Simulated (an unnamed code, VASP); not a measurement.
# GeH2: VASP beside the unnamed code, part 2 of 2

Aim: how closely do two programs agree when they are given the same cell, functional and k mesh? The cell is generated by rule, not measured, and may not be a known phase. Of the first pair: The two relaxations start from unlike cells of this crystal (the structure described is the unnamed code's start), so only their ends are compared.

VASP 6.6.1 and the unnamed code.

So far: Set-up; VASP: relaxation of cell and atoms, PBEsol; the unnamed code: relaxation of cell and atoms, PBEsol; Comparison.

## 5. The unnamed code: zone-centre phonons, PBEsol

Level of this step: the unnamed code beside VASP: Kohn-Sham DFT, plane waves, PBEsol (unnamed code).

Second derivatives magnify differences that forces hide, and they need a tight electronic threshold.

The cell is taken from a series of runs on this material, whose earlier steps may have relaxed, scaled, displaced or heated it; both programs get it as it stands.

File input.yaml:

```yaml
crystal:
  lattice:
    - [3.5457183108, 0.0, 0.0]
    - [0.0, 3.5457183108, 0.0]
    - [0.0, 0.0, 2.6112215706]
  atoms:
    - { symbol: Ge, position: [0.0, 0.0, 0.0] }
    - { symbol: H, position: [0.0, 0.5, 0.0] }
    - { symbol: H, position: [0.5, 0.0, 0.0] }
kpoints:
  mp_grid: { grid: [10, 10, 14] }
hamiltonian:
  xc: pbesol
scf:
  occupations: { method: methfessel_paxton, width: 0.15 }
output:
  eigenvalues: true
phonons:
  method: dfpt
```

The run is started by

```bash
$ dft run input.yaml --threads 4 --pin off --max-ram 7168MiB --backend cpu --events-out ev --progress --plain --runs-dir out
```

Numbers of over 12 decimals in the logs are rounded to 6 here.

The log of the run:

```text
zone centre: on kpoints.mp_grid the ground state, and the responses unless they are solved on pairs of k-points, stand on 288 of the mesh's 1400 k-points, reduced under 8 symmetry operations, with k and −k counted as one. Each operation leaves every solved displacement unchanged or reverses it
[...]
Crystal: 3 atoms, lattice volume = 32.829 Å³
[...]
k mesh reduced under 8 symmetry operations, with k and −k counted as one. Each operation leaves every solved displacement unchanged or reverses it
  ASR residual: 2.383e-5 → 0.000e0 eV/Å²; symmetrization residual: 8.663e-7 eV/Å²
  ASR residual per site (eV/Å²): 2.38e-5 1.18e-5 1.18e-5
  Γ frequencies (cm⁻¹): 0.00 0.00 0.00 450.98 450.98 457.82 502.33 1102.88 1102.88
  non-analytic LO–TO correction: not included (Born effective charges unavailable; polar crystals: no LO–TO splitting at Γ)
[key lines of the parts left out:]
SCF converged after 7 iterations
Free energy (F): -4283.867762 eV
Fermi energy:    5.627153 eV
```

Elapsed: 10 s, on 4 threads of Arm Neoverse V2, shared host; peak memory 0.59 GiB.

## 6. VASP: zone-centre phonons, PBEsol

The same cell, functional, mesh and smearing now go to VASP, with its own data sets.

File INCAR:

```
SYSTEM = GeH2
PREC = Accurate
ENCUT = 500
EDIFF = 1E-08
NELM = 120
ISMEAR = 1
SIGMA = 0.15
LREAL = .FALSE.
ALGO = Normal
GGA = PS
NBANDS = 14
LORBIT = 11
LWAVE = .FALSE.
LCHARG = .FALSE.
ISIF = 2
IBRION = 8
LASPH = .TRUE.
GGA_COMPAT = .FALSE.
KPAR = 2
```

File POSCAR:

```
GeH2
1.0
    3.5457183108      0.0000000000      0.0000000000
    0.0000000000      3.5457183108      0.0000000000
    0.0000000000      0.0000000000      2.6112215706
Ge H
1 2
Direct
    0.0000000000      0.0000000000      0.0000000000
    0.0000000000      0.5000000000      0.0000000000
    0.5000000000      0.0000000000      0.0000000000
```

File KPOINTS:

```
Automatic mesh
0
Gamma
10 10 14
0 0 0
```

The projector-augmented-wave data sets are Ge_d and H (PBE family, release 64).

The run is started by

```bash
$ mpirun -np 2 vasp_std
```

The log of the run:

```text
[banner, memory and clock lines left out]
running    2 mpi-ranks, on    1 nodes
[...]
[... a notice as in an earlier step ...]

 LDA part: xc-table for (Slater+PW92), standard interpolation
 POSCAR, INCAR and KPOINTS ok, starting setup
[...]
entering main loop
       N       E                     dE             d eps       ncg     rms          rms(c)
DAV:   1     0.766966615955E+02    0.76697E+02   -0.79253E+03  5038   0.255E+03
DAV:   2    -0.150648897304E+01   -0.78203E+02   -0.73334E+02  5088   0.457E+02
DAV:   3    -0.106456527565E+02   -0.91392E+01   -0.90877E+01  5778   0.897E+01
DAV:   4    -0.108489108331E+02   -0.20326E+00   -0.20322E+00  5442   0.146E+01
[...]
DAV:  12    -0.106024218403E+02    0.11776E-06   -0.10502E-06  5692   0.116E-02    0.207E-03
DAV:  13    -0.106024222838E+02   -0.44347E-06   -0.83958E-07  4980   0.606E-03    0.311E-04
DAV:  14    -0.106024222840E+02   -0.27103E-09   -0.13920E-08  5208   0.103E-03
   1 F= -.10602422E+02 E0= -.10601932E+02  d E =-.146989E-02
[...]
RMM:   8    -0.185372195266E-01   -0.25656E-06   -0.29907E-10 14447   0.155E-04    0.343E-05
RMM:   9    -0.185370575209E-01    0.16201E-06   -0.14840E-10 15346   0.811E-05    0.868E-06
RMM:  10    -0.185370502438E-01    0.72771E-08    0.10722E-09 14529   0.111E-05    0.619E-06
 first order change of Fermi-energy   0.10723E-03
 force on displaced ion       2 direction 2 :   0.000  -3.826   0.000
 Linear response progress:
  Degree of freedom:   5/  5
       N       E                     dE             d eps       ncg     rms          rms(c)
RMM:   1    -0.146931614528E-01   -0.14693E-01   -0.59835E-03 14885   0.431E-01
RMM:   2    -0.144885141317E-01    0.20465E-03   -0.16774E-04 14099   0.649E-02    0.609E-02
RMM:   3    -0.147630559377E-01   -0.27454E-03   -0.10603E-05 14585   0.201E-02    0.361E-02
RMM:   4    -0.152813340112E-01   -0.51828E-03   -0.14341E-05 14799   0.198E-02    0.140E-03
[...]
RMM:   8    -0.152905771225E-01   -0.13002E-06   -0.64802E-12 14674   0.213E-05    0.555E-06
RMM:   9    -0.152905885891E-01   -0.11467E-07   -0.56333E-11 15246   0.129E-05    0.143E-06
RMM:  10    -0.152905863373E-01    0.22518E-08   -0.96328E-11 11752   0.260E-06    0.327E-07
 first order change of Fermi-energy  -0.39645E-03
 force on displaced ion       2 direction 3 :   0.000   0.000  -0.852
 Linear response finished
```

OUTCAR, selected parts (step 6):

```text
  Total       -0.0501932     -0.0501932     -0.0339645      0.0000000     -0.0000000      0.0000000
  in kB       -2.4496479     -2.4496479     -1.6576129      0.0000000     -0.0000000      0.0000000
  external PRESSURE =      -2.1856362 kB  Pullay stress =       0.0000000 kB

 POSITION                                       TOTAL-FORCE (eV/Angst)
 -----------------------------------------------------------------------------------
      0.00000      0.00000      0.00000         0.000000      0.000000      0.000000
      0.00000      1.77286      0.00000         0.000000      0.000000      0.000000
      1.77286      0.00000      0.00000         0.000000      0.000000      0.000000
 -----------------------------------------------------------------------------------
    total drift:                               -0.000000     -0.000000     -0.000000

[... 2 further parts left out ...]
```

## 7. Differences

Compared:

| quantity | unnamed code | VASP | difference |
| --- | --- | --- | --- |
| optical mode 1 to 2 (cm⁻¹) | 451.0 | 447.5 | +0.77 % |
| optical mode 3 (cm⁻¹) | 457.8 | 462.9 | -1.10 % |
| optical mode 4 (cm⁻¹) | 502.3 | 505.2 | -0.57 % |
| optical mode 5 to 6 (cm⁻¹) | 1102.9 | 1097.9 | +0.46 % |

Modes are paired by rising frequency, not by their patterns, so a pair may set unlike modes beside each other; they are those without the splitting of longitudinal modes.

## 8. Summary of results

```yaml
difference_in_volume_relaxation_of_cell_and_atoms_pbesol: 1.3 %
r_m_s_difference_of_the_optical_zone_centre_modes_each_program_s_sorted_by_frequency_zone_centre_phonons_pbesol: 4.2 cm⁻¹
difference_in_optical_mode_3_zone_centre_phonons_pbesol: -1.1 %
```

In words: The difference in volume is 1.3 % (relaxation of cell and atoms, PBEsol), beyond the 1.2 % picked in this series as the mark of a large difference, as far as the stopping tolerances let one tell. What causes the difference of the relaxation of cell and atoms, PBEsol pair stays open here. Among the rows given in per cent, the largest difference of the zone-centre phonons, PBEsol pair is in optical mode 3, -1.1 %. How closely two codes agree says nothing of how well the functional describes the real material.

[Lines on the potential files, build, host, timing and source positions are cut from VASP's logs without a mark.]

[Logs are printed without paths, hosts, clocks, repeated set-up lines and the standing remarks that a program may print on its own settings, such as how far it seeks lower states.]

[Hosts, paths, dates, database ids (printed as entryN), source tags and the programs' standing remarks are cut or masked in the printed files.]

[VASP runs that did not converge can be left out without a line of their own.]
